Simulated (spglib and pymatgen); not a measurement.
NaSr4(BN2)3 in Im-3m

Space group Im-3m (No. 229); a = b = c = 7.5915 Å, α = β = γ = 90.00°

```tsv
atom	site	symmetry	x	y	z
Na	2a	m-3m	0.0000	0.0000	0.0000
Sr	8c	.-3m	0.2500	0.2500	0.2500
B	6b	4/mm.m	0.0000	0.0000	0.5000
N	12e	4m.m	0.0000	0.0000	0.3225
```

Problem. Expand the sites to the full conventional cell.

Solution. 28 atoms, in fractional coordinates:

```
atom       x       y       z
----  ------  ------  ------
Na    0.0000  0.0000  0.0000
Na    0.5000  0.5000  0.5000
Sr    0.2500  0.2500  0.2500
Sr    0.2500  0.2500  0.7500
Sr    0.2500  0.7500  0.2500
Sr    0.2500  0.7500  0.7500
Sr    0.7500  0.2500  0.2500
Sr    0.7500  0.2500  0.7500
Sr    0.7500  0.7500  0.2500
Sr    0.7500  0.7500  0.7500
B     0.0000  0.0000  0.5000
B     0.0000  0.5000  0.0000
B     0.0000  0.5000  0.5000
B     0.5000  0.0000  0.0000
B     0.5000  0.0000  0.5000
B     0.5000  0.5000  0.0000
N     0.0000  0.0000  0.3225
N     0.0000  0.0000  0.6775
N     0.0000  0.3225  0.0000
N     0.0000  0.6775  0.0000
N     0.1775  0.5000  0.5000
N     0.3225  0.0000  0.0000
N     0.5000  0.1775  0.5000
N     0.5000  0.5000  0.1775
N     0.5000  0.5000  0.8225
N     0.5000  0.8225  0.5000
N     0.6775  0.0000  0.0000
N     0.8225  0.5000  0.5000
```

Coordinates from mp-10811 of the Materials Project (computed, not measured). Analysis: spglib and pymatgen, 0.01 Å.
